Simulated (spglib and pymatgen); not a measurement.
Space group Pnma (No. 62); a = 5.6462 Å, b = 7.6942 Å, c = 5.4833 Å, α = 90.00°, β = 90.00°, γ = 90.00°

```tsv
atom	site	symmetry	x	y	z
Ce	4c	.m.	0.0519	0.2500	0.9907
V	4b	-1	0.0000	0.0000	0.5000
O	8d	1	0.1962	0.5461	0.1949
O	4c	.m.	0.4730	0.2500	0.0876
```

Q: What layers does a cut along (010) meet, and what is the surface unit cell?

A: Surface mesh 5.483 Å × 5.646 Å, angle 90.0°, area 30.96 Å². The stacking repeats (up to a lateral shift) every 7.694 Å. Layers (atoms within 0.1 Å grouped), per mesh:

| layer | height (Å) | atoms | gap to next (Å) |
|---|---|---|---|
| 1 | 0.00 | Ce2 O2 | 1.57 |
| 2 | 1.57 | O2 | 0.35 |
| 3 | 1.92 | V2 | 0.35 |
| 4 | 2.28 | O2 | 1.57 |
| 5 | 3.85 | Ce2 O2 | 1.57 |
| 6 | 5.42 | O2 | 0.35 |
| 7 | 5.77 | V2 | 0.35 |
| 8 | 6.13 | O2 | 1.57 |

The structure is the DFT-relaxed one (GGA, GGA+U or r2SCAN) of Materials Project entry mp-18769. Analysis: spglib and pymatgen, 0.01 Å.
